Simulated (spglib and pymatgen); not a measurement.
**BaDyFe$_{4}$O$_{7}$ structure problem**

```cif
data_Ba2Dy2Fe8O14
_chemical_formula_sum 'Ba2 Dy2 Fe8 O14'
_space_group_name_H-M_alt 'P21'
_space_group_IT_number 4
_space_group_name_Hall 'P 2yb'
_cell_length_a 6.29466
_cell_length_b 9.37838
_cell_length_c 6.44870
_cell_angle_alpha 90.000
_cell_angle_beta 91.523
_cell_angle_gamma 90.000
loop_
_atom_site_label
_atom_site_type_symbol
_atom_site_symmetry_multiplicity
_atom_site_Wyckoff_symbol
_atom_site_fract_x
_atom_site_fract_y
_atom_site_fract_z
_atom_site_occupancy
Ba1 Ba 2 a 0.76160 0.00160 0.27100 1
Dy1 Dy 2 a 0.25440 0.75190 0.25070 1
Fe1 Fe 2 a 0.00520 0.36850 0.26780 1
Fe2 Fe 2 a 0.27200 0.12520 0.50170 1
Fe3 Fe 2 a 0.23030 0.12250 0.00810 1
Fe4 Fe 2 a 0.48100 0.35740 0.21840 1
O1 O 2 a 0.22810 0.99130 0.25160 1
O2 O 2 a 0.23690 0.50050 0.26300 1
O3 O 2 a 0.54060 0.22680 0.45560 1
O4 O 2 a 0.94930 0.23080 0.05140 1
O5 O 2 a 0.55860 0.77760 0.06320 1
O6 O 2 a 0.03140 0.27350 0.53330 1
O7 O 2 a 0.75480 0.49040 0.25060 1
```

Question: Which lines does a powder of this crystal give with Cu Kα radiation (λ = 1.54184 Å)?

Answer: Simulated powder pattern, Cu Kα, λ = 1.54184 Å (kinematic, ideal powder, no thermal factors, no anomalous dispersion; the 30 strongest lines at most, above 1 %, up to 2θ = 90°):

| 2θ (°) | d (Å) | I/Imax (%) | hkl |
|---|---|---|---|
| 16.69 | 5.312 | 25 | (011) |
| 16.97 | 5.225 | 25 | (110) |
| 27.27 | 3.271 | 98 | (-1 2 1) |
| 27.65 | 3.226 | 100 | (121) |
| 27.68 | 3.223 | 50 | (002) |
| 28.37 | 3.146 | 48 | (200) |
| 31.81 | 2.813 | 82 | (031) |
| 31.97 | 2.800 | 83 | (130) |
| 32.31 | 2.771 | 72 | (-1 1 2) |
| 32.76 | 2.733 | 96 | (-2 1 1) |
| 32.97 | 2.717 | 89 | (112) |
| 33.42 | 2.681 | 63 | (211) |
| 33.74 | 2.656 | 44 | (022) |
| 34.32 | 2.613 | 44 | (220) |
| 47.98 | 1.896 | 27 | (042) |
| 48.42 | 1.880 | 24 | (240) |
| 48.46 | 1.879 | 22 | (-1 2 3) |
| 49.17 | 1.853 | 23 | (123) |
| 49.32 | 1.848 | 23 | (-3 2 1) |
| 50.02 | 1.823 | 20 | (321)+(-1 4 2) |
| 50.69 | 1.801 | 24 | (051) |
| 50.79 | 1.798 | 26 | (150) |
| 51.61 | 1.771 | 21 | (033) |
| 51.81 | 1.765 | 20 | (-2 1 3) |
| 52.32 | 1.749 | 23 | (-3 1 2) |
| 52.54 | 1.742 | 22 | (330) |
| 56.25 | 1.635 | 59 | (-2 4 2) |
| 57.11 | 1.613 | 53 | (242) |
| 57.16 | 1.612 | 24 | (004) |
| 58.69 | 1.573 | 23 | (400) |

Structure: Materials Project mp-1192895, relaxed with DFT. Worked out with spglib and pymatgen to 0.01 Å.
